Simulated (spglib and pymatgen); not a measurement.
Space group Pnma (No. 62); a = 5.395 Å, b = 7.396 Å, c = 5.188 Å, α = β = γ = 90.00°

```json
[
 {"atom": "Yb", "site": "4c", "symmetry": ".m.", "x": "0.0676", "y": "0.2500", "z": "0.4808"},
 {"atom": "Ni", "site": "4a", "symmetry": "-1", "x": "0.0000", "y": "0.0000", "z": "0.0000"},
 {"atom": "O", "site": "8d", "symmetry": "1", "x": "0.2972", "y": "0.0425", "z": "0.1962"},
 {"atom": "O", "site": "4c", "symmetry": ".m.", "x": "0.0141", "y": "0.7500", "z": "0.0865"}
]
```

### Question
List all atoms of the conventional cell.

### Answer
20 atoms, in fractional coordinates:

| atom | x | y | z |
|---|---|---|---|
| Yb | 0.0676 | 0.2500 | 0.4808 |
| Yb | 0.4324 | 0.7500 | 0.9808 |
| Yb | 0.5676 | 0.2500 | 0.0192 |
| Yb | 0.9324 | 0.7500 | 0.5192 |
| Ni | 0.0000 | 0.0000 | 0.0000 |
| Ni | 0.0000 | 0.5000 | 0.0000 |
| Ni | 0.5000 | 0.0000 | 0.5000 |
| Ni | 0.5000 | 0.5000 | 0.5000 |
| O | 0.2028 | 0.5425 | 0.6962 |
| O | 0.2028 | 0.9575 | 0.6962 |
| O | 0.2972 | 0.0425 | 0.1962 |
| O | 0.2972 | 0.4575 | 0.1962 |
| O | 0.7028 | 0.5425 | 0.8038 |
| O | 0.7028 | 0.9575 | 0.8038 |
| O | 0.7972 | 0.0425 | 0.3038 |
| O | 0.7972 | 0.4575 | 0.3038 |
| O | 0.0141 | 0.7500 | 0.0865 |
| O | 0.4859 | 0.2500 | 0.5865 |
| O | 0.5141 | 0.7500 | 0.4135 |
| O | 0.9859 | 0.2500 | 0.9135 |

Coordinates from mp-19249 of the Materials Project (computed, not measured). (spglib and pymatgen; tolerance 0.01 Å.)
